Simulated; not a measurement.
The program is run on MgInGaO4 (R3m, 7 atoms in the cell), and the run fails. The aim is a self-consistent single point with DFT, r2SCAN, plane waves, default PAW files made with PBE.

This input was run:

Input for the program:
```yaml
# MgInGaO4
crystal:
  lattice:
    - [0.875135, 0.505259, 4.616038]
    - [-0.875135, 0.505259, 4.616038]
    - [0.000000, -1.010519, 4.616038]
  atoms:
    - { symbol: In, position: [0.000000, 0.000000, 0.000000] }
    - { symbol: Ga, position: [0.782900, 0.782900, 0.782900] }
    - { symbol: Mg, position: [0.217100, 0.217100, 0.217100] }
    - { symbol: O, position: [0.871800, 0.871800, 0.871800] }
    - { symbol: O, position: [0.128200, 0.128200, 0.128200] }
    - { symbol: O, position: [0.707200, 0.707200, 0.707200] }
    - { symbol: O, position: [0.292800, 0.292800, 0.292800] }
kpoints:
  mp_grid:
    grid: [6, 6, 6]
hamiltonian:
  xc: r2scan
  pseudopotentials:
    kind: paw
scf:
  occupations:
    method: methfessel_paxton
    width: 0.1
output:
  forces: true
  eigenvalues: true
  stress: true
```

Output (repeated stretches shortened):

```
SCF iter   1: F=—  HF=-13245.676826 eV  |F-HF|=—  |Δ(HF+E_count)|=         —  Δρ=2.45e0  dr2=2.23e3  dr2_τ=1.29e2  ethr=1.77e-3  ⟨swp⟩=50.6  Hψ=26498  notcnv=0  defer=30
all-band conjugate gradients solve this SCF's bands
preconditioner: auto → none
   [... lines left out ...]
SCF iter  13: F=—  HF=-12979.966339 eV  |F-HF|=—  |Δ(HF+E_count)|=   1.16e-6  S|Δr|=    0.00e0  Δρ=7.44e-5  dr2=1.09e-6  dr2_τ=9.55e-8  ethr=6.90e-9  ⟨swp⟩=9.6  Hψ=6519  notcnv=0  defer=42
SCF iter  14: F=—  HF=-12979.966340 eV  |F-HF|=—  |Δ(HF+E_count)|=   1.08e-6  S|Δr|=    0.00e0  Δρ=3.38e-5  dr2=3.02e-7  dr2_τ=3.86e-8  ethr=1.82e-9  ⟨swp⟩=8.5  Hψ=5239  notcnv=0  defer=42
SCF iter  15: F=-12979.966340 eV  HF=-12979.966340 eV  |F-HF|=2.78e-8  |Δ(HF+E_count)|=   2.56e-7  S|Δr|=    0.00e0  Δρ=1.39e-5  dr2=3.52e-8  dr2_τ=1.76e-9  ethr=1.67e-10  ⟨swp⟩=103.2  Hψ=43582  notcnv=0
Error: refused after 15 iterations: one_centre_occupation = 9.66e0 (threshold 2.00e0); read on the Mg atom at site 2 (counted from 0), in its partial waves of l = 2. The loop had accepted its state. The figure is how many electrons the atom's PAW partial-wave expansion lays in one spin orbital inside its sphere. Of a state that the partial waves describe, at an atom whose sphere does not reach far into another's, it is at most what a level can hold: about one, and more with the corrected tetrahedra; the threshold leaves room over one. Most likely the run has filled a ghost state, a level that the dataset's projectors bind and the atom lacks (a dataset that is sound under one [...]
```

Question: What is wrong, and how is it fixed?

Answer: The fault is this: lattice multiplied by the bohr radius once too often. 1 bohr is 0.529 Å, so a mix-up scales every length by 1.89 or 0.529 and the volume by 6.75 or 0.148. To fix it, give the lengths in the unit that the key or card expects. The run ended without a result after 15 iterations.

The sound input it was made from differs as follows (other fixes are possible):
```diff
-    - [0.875135, 0.505259, 4.616038]
-    - [-0.875135, 0.505259, 4.616038]
-    - [0.000000, -1.010519, 4.616038]
+    - [1.653765, 0.954802, 8.723048]
+    - [-1.653765, 0.954802, 8.723048]
+    - [0.000000, -1.909604, 8.723048]
```

With that input, the run converged in 8 iterations: free energy E − TS (on the zero of these files) -13607.6197 eV; top of the valence band (on the code's own zero) 7.37 eV; gap on the k-point mesh 1.76 eV; pressure -2.03 GPa; largest force (vector length) 2.075 eV/Å (DFT, r2SCAN, plane waves, default PAW files made with PBE).

On the sound input: the starting cell was generated: these elements placed on a structure prototype, without a prior relaxation; it need not be a known phase or ordering of this composition. Its lattice was rescaled by a random factor within 2.5 % of one. Forces in this geometry exceed 1 eV/Å. The program's pressure includes its estimate of the finite-basis (Pulay) stress.
